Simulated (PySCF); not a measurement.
F₃Si, charge +1, multiplicity 1.

```xyz
4

F      1.5248     0.0000     0.0000
Si     0.0000     0.0000     0.0000
F     -0.7624     1.3206     0.0000
F     -0.7624    -1.3206     0.0000
```
Charge +1, spin multiplicity 1.

Coordinates come from a TPSSh-D3(BJ)/def2-TZVP optimisation. The multiplicity is an assumed one; other spin states were not compared. The isomer is the one that the SMILES or the coordinates give; other isomers of the formula were not compared.

Level of theory: PBE/pcSseg-2 in PySCF. Non-relativistic, no solvent.

**Question.** Give the absolute GIAO shielding of each atom: isotropic value and principal components (ppm). (The exact figures need the calculation; the answer reports its results.)

**Answer.** 
```
atom  σ(iso)    σ11    σ22    σ33   span
----  ------  -----  -----  -----  -----
F1     298.5  227.8  250.8  417.0  189.2
Si2    406.4  315.0  452.1  452.1  137.1
F3     298.5  227.8  250.8  417.0  189.2
F4     298.5  227.8  250.8  417.0  189.2
```
